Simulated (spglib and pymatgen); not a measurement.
An unreduced description of a crystal follows.

```
CsAuCl4
1.0
   -1.63679    -6.00460    -0.62712
    0.72801    -4.07645     5.93518
   -6.45470     0.43751    12.65786
Au Cl Cs
2 8 2
Direct
  0.90036   0.10806   0.23828
  0.90036   0.10806   0.73828
  0.45460   0.42666   0.10234
  0.34612   0.78946   0.37422
  0.74390   0.32950   0.80784
  0.83538   0.32950   0.30784
  0.96534   0.88662   0.16872
  0.02752   0.42666   0.60234
  0.77320   0.78946   0.87422
  0.05682   0.88662   0.66872
  0.35419   0.10806   0.98828
  0.44653   0.10806   0.48828
```

**Question.** Find the space group, the conventional cell and the occupied Wyckoff positions.

**Answer.** Monoclinic, point group 2/m, Pearson symbol mS24; the primitive cell holds 12 atoms. Sites, in one of the equivalent choices of origin:

Space group C2/c (No. 15); a = 13.053 Å, b = 6.255 Å, c = 9.893 Å, α = 90.00°, β = 104.84°, γ = 90.00°

| atom | site | symmetry | x | y | z |
|---|---|---|---|---|---|
| Cs | 4e | 2 | 0.0000 | 0.7038 | 0.2500 |
| Au | 4d | -1 | 0.2500 | 0.2500 | 0.5000 |
| Cl | 8f | 1 | 0.0697 | 0.2043 | 0.4304 |
| Cl | 8f | 1 | 0.2266 | 0.4635 | 0.1359 |

The structure is the DFT-relaxed one (GGA, GGA+U or r2SCAN) of Materials Project entry mp-1095499. By spglib and pymatgen, symprec 0.01 Å.
